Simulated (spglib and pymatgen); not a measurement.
Simulated powder pattern, Co Kα, λ = 1.79026 Å (kinematic, ideal powder, no thermal factors, no anomalous dispersion; the 14 strongest lines at most, above 1 %, up to 2θ = 90°):

```
2θ (°)  I/Imax (%)
------  ----------
36.57           22
40.60           40
40.81          100
45.82           29
51.65           27
52.02           27
57.65           13
64.18           14
67.68           18
71.80           16
76.36           18
81.35           10
83.72           11
86.80           13
```

**Question.** To which candidate does the pattern belong?
(A) Dy2InNi2, Cmmm (No. 65), a = 3.8434 Å, b = 14.1449 Å, c = 3.6888 Å, α = β = γ = 90.00°
(B) Ce(NiGe)2, I4/mmm (No. 139), a = b = 4.1460 Å, c = 9.6829 Å, α = β = γ = 90.00°
(C) Ni2GeO4, Fd-3m, origin choice 1 (No. 227), a = b = c = 8.2210 Å, α = β = γ = 90.00°
(D) DyNiGe2, Cmcm (No. 63), a = 4.0825 Å, b = 16.6477 Å, c = 4.1093 Å, α = β = γ = 90.00°

**Answer.** D, DyNiGe2, Cmcm (No. 63), a = 4.0825 Å, b = 16.6477 Å, c = 4.1093 Å, α = β = γ = 90.00°

Other candidates: Dy2InNi2, DFT-relaxed, Materials Project mp-1068319; Ni2GeO4, DFT-relaxed, Materials Project mp-22638; Ce(NiGe)2, DFT-relaxed, Materials Project mp-3325.

Structure: Materials Project mp-1078577, relaxed with DFT. Analysis: spglib and pymatgen, 0.01 Å.
